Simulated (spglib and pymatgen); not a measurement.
Simulated powder pattern, Fe Kα, λ = 1.93735 Å (kinematic, ideal powder, no thermal factors, no anomalous dispersion; the 14 strongest lines at most, above 1 %, up to 2θ = 90°):

```
2θ (°)  I/Imax (%)
------  ----------
25.85           15
36.72          100
37.06          100
53.15           51
59.79          3.1
60.26          3.5
66.12           22
66.34           41
67.01           20
78.09           16
78.92           17
83.89          1.5
84.30          1.2
89.74           20
```

Problem. Which structure gives this pattern?
(A) Ba2LaTaO6, C2/m (No. 12), a = 10.5441 Å, b = 6.0937 Å, c = 6.1706 Å, α = γ = 90.00°, β = 125.19°
(B) BaBiNO5, Cm (No. 8), a = 5.9206 Å, b = 15.7492 Å, c = 6.2274 Å, α = γ = 90.00°, β = 90.32°
(C) Ba2LaBiO6, C2/m (No. 12), a = 10.8527 Å, b = 6.2894 Å, c = 6.3225 Å, α = γ = 90.00°, β = 125.06°
(D) Ba2TaBiO6, R-3, hexagonal axes (No. 148), a = b = 6.1513 Å, c = 14.8687 Å, α = β = 90.00°, γ = 120.00°

Solution. D, Ba2TaBiO6, R-3, hexagonal axes (No. 148), a = b = 6.1513 Å, c = 14.8687 Å, α = β = 90.00°, γ = 120.00°

Other candidates: Ba2LaTaO6, DFT-relaxed, Materials Project mp-13055; Ba2LaBiO6, DFT-relaxed, Materials Project mp-1078409; BaBiNO5, DFT-relaxed, Materials Project mp-1228172.

Coordinates from mp-23092 of the Materials Project (computed, not measured). Worked out with spglib and pymatgen to 0.01 Å.
